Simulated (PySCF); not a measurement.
Gas-phase reaction: TiCl4 + 4 F2 ⇌ TiF4 + 4 ClF

Energies from PySCF, thermal terms from the rigid-rotor harmonic-oscillator model, ideal gas at 1 bar. † marks an energy on the PBE0/def2-TZVP geometry and frequencies; other levels use their own. MP2 and CCSD(T) freeze the core. All species are closed-shell singlets. MP2 isn't extrapolated to the basis-set limit. CCSD(T) isn't extrapolated to the basis-set limit. Warning, large T1 diagnostic: TiCl4, TiF4 (CCSD(T)/def2-SVP†).

CCSD(T)/def2-SVP† gives ΔH°(298 K) = -940 kJ.

What do PBE/def2-SVP, MP2/def2-SVP†, HF/def2-TZVP† give?

PBE/def2-SVP: -919 kJ; MP2/def2-SVP†: -986 kJ; HF/def2-TZVP†: -1156 kJ. For scale, ΔH°(298 K) is -940 kJ at this level, -1050 kJ at ωB97M-V/def2-TZVP†, and runs from -1213 to -919 kJ over the 19 levels computed.
